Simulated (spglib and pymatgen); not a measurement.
```
CELL_PARAMETERS angstrom
      8.30629     0.00000     0.00000
      0.00000     8.30629     0.00000
      0.00000     0.00000     4.86107
ATOMIC_POSITIONS crystal
  La 0.50000 0.50000 0.00000
  La 0.00000 0.00000 0.00000
  In 0.62332 0.12332 0.00000
  In 0.37668 0.87668 0.00000
  In 0.87668 0.62332 0.00000
  In 0.12332 0.37668 0.00000
  Ni 0.50000 0.00000 0.50000
  Ni 0.00000 0.50000 0.50000
  Ni 0.70932 0.56537 0.50000
  Ni 0.29068 0.43463 0.50000
  Ni 0.43463 0.70932 0.50000
  Ni 0.56537 0.29068 0.50000
  Ni 0.20932 0.93463 0.50000
  Ni 0.79068 0.06537 0.50000
  Ni 0.93463 0.79068 0.50000
  Ni 0.06537 0.20932 0.50000
  Ni 0.82371 0.32371 0.75054
  Ni 0.17629 0.67629 0.24946
  Ni 0.67629 0.82371 0.75054
  Ni 0.32371 0.17629 0.24946
  Ni 0.17629 0.67629 0.75054
  Ni 0.82371 0.32371 0.24946
  Ni 0.32371 0.17629 0.75054
  Ni 0.67629 0.82371 0.24946
```

Problem. Convert this structure to an XYZ file.

Solution. 
```xyz
24
Lattice="8.3063 0.0000 0.0000 0.0000 8.3063 0.0000 0.0000 0.0000 4.8611" Properties=species:S:1:pos:R:3 pbc="T T T"
La     4.1531     4.1531     0.0000
La     0.0000     0.0000     0.0000
In     5.1775     1.0243     0.0000
In     3.1288     7.2820     0.0000
In     7.2820     5.1775     0.0000
In     1.0243     3.1288     0.0000
Ni     4.1531     0.0000     2.4305
Ni     0.0000     4.1531     2.4305
Ni     5.8918     4.6961     2.4305
Ni     2.4145     3.6102     2.4305
Ni     3.6102     5.8918     2.4305
Ni     4.6961     2.4145     2.4305
Ni     1.7387     7.7633     2.4305
Ni     6.5676     0.5430     2.4305
Ni     7.7633     6.5676     2.4305
Ni     0.5430     1.7387     2.4305
Ni     6.8420     2.6888     3.6484
Ni     1.4643     5.6175     1.2126
Ni     5.6175     6.8420     3.6484
Ni     2.6888     1.4643     1.2126
Ni     1.4643     5.6175     3.6484
Ni     6.8420     2.6888     1.2126
Ni     2.6888     1.4643     3.6484
Ni     5.6175     6.8420     1.2126
```

Coordinates from mp-1191038 of the Materials Project (computed, not measured). (spglib and pymatgen; tolerance 0.01 Å.)
